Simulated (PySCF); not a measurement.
Gas-phase reaction: 2 CHF + 4 C₃H₅ (allyl) = 2 CH₂F + 3 C₄H₆ (butadiene)

Computed with PySCF (xtb for GFN2) and rigid-rotor harmonic-oscillator thermochemistry at 1 bar. † marks an energy on the PBE0/def2-TZVP geometry and frequencies; other levels use their own. CCSD(T) freezes the core. 6-31G* has spherical d functions here. Open shells (unrestricted): C₃H₅ (allyl) (multiplicity 2), CH₂F (multiplicity 2); the rest are closed-shell singlets. GFN2 has no spin-polarisation term. B3LYP is the form with VWN-RPA correlation. CHF, CH₂F: computed as isolated molecules; such fragments, hydroxides, amides, oligomers or adducts are transient or little studied in the gas. CCSD(T) isn't extrapolated to the basis-set limit. Warning, spin contamination: C₃H₅ (allyl) (CCSD(T)/def2-SVP†).

| level | ΔH°(298 K), kJ |
|---|---|
| B3LYP/6-31G* | -657 |
| CCSD(T)/def2-SVP† | … |
| GFN2-xTB | -795 |
| PBE/def2-TZVP† | … |
| ωB97M-V/def2-TZVP† | -670 |

### Question
Fill in the missing entries.

### Answer

- CCSD(T)/def2-SVP†, ΔH°(298 K), kJ: -687
- PBE/def2-TZVP†, ΔH°(298 K), kJ: -693
